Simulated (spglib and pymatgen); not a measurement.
A powder of ScPIr is hexagonal.

Simulated powder pattern, Cu Kα, λ = 1.54184 Å (kinematic, ideal powder, no thermal factors, no anomalous dispersion; the 18 strongest lines at most, above 1 %, up to 2θ = 90°):

```
2θ (°)  I/Imax (%)
------  ----------
16.13           38
22.72           53
27.99           23
28.12           48
36.45          100
40.09           40
43.57           65
46.40           24
49.69           60
49.77          9.1
55.14           16
65.53           39
68.26           12
72.97           16
79.42           11
79.93           24
86.56           14
88.49           13
```

Task: Assign Miller indices and find the cell.

Result: Centring P, a = 6.346 Å, b = 6.346 Å, c = 3.914 Å, α = 90.00°, β = 90.00°, γ = 120.00°. Lines: 16.13° (1 0 -1 0), 22.72° (0001), 27.99° (1 0 -1 1), 28.12° (1 1 -2 0), 36.45° (1 1 -2 1), 40.09° (2 0 -2 1), 43.57° (2 1 -3 0), 46.40° (0002), 49.69° (2 1 -3 1), 49.77° (3 0 -3 0), 55.14° (1 1 -2 2), 65.53° (2 1 -3 2), 68.26° (4 0 -4 0), 72.97° (4 0 -4 1), 79.42° (1 1 -2 3), 79.93° (3 2 -5 1), 86.56° (4 0 -4 2), 88.49° (2 1 -3 3). The structure behind the pattern has space group P-62m (No. 189); the lines alone need not fix it.

Structure: Materials Project mp-1080665, relaxed with DFT. Analysis: spglib and pymatgen, 0.01 Å.
